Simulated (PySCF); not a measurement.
Precursor series Hf OH-NH2. Isolated molecules, 0 K electronic values unless said otherwise. One relaxed conformer stands for each flexible species; it need not be the lowest.

Calculation: B3LYP-D3(BJ)/def2-TZVP // BP86-D3(BJ)/def2-SVP (PySCF). All candidates: neutral, multiplicity 1. B3LYP has the VWN-RPA correlation part, as in Gaussian. 

The HOMO is -8.12 eV and the LUMO is -0.23 eV. The HOMO–LUMO gap comes out as 7.89 eV.

**Question.** Which member has these values?
(A) [Hf(OH)2(NH2)2]
(B) [Hf(NH2)4]
(C) [Hf(OH)(NH2)3]
(D) [Hf(OH)4]

**Answer.** D, [Hf(OH)4]. The others give [Hf(OH)2(NH2)2]: -6.41 eV, -0.26 eV, 6.16 eV; [Hf(OH)(NH2)3]: -6.40 eV, -0.18 eV, 6.22 eV; [Hf(NH2)4]: -6.42 eV, -0.18 eV, 6.24 eV
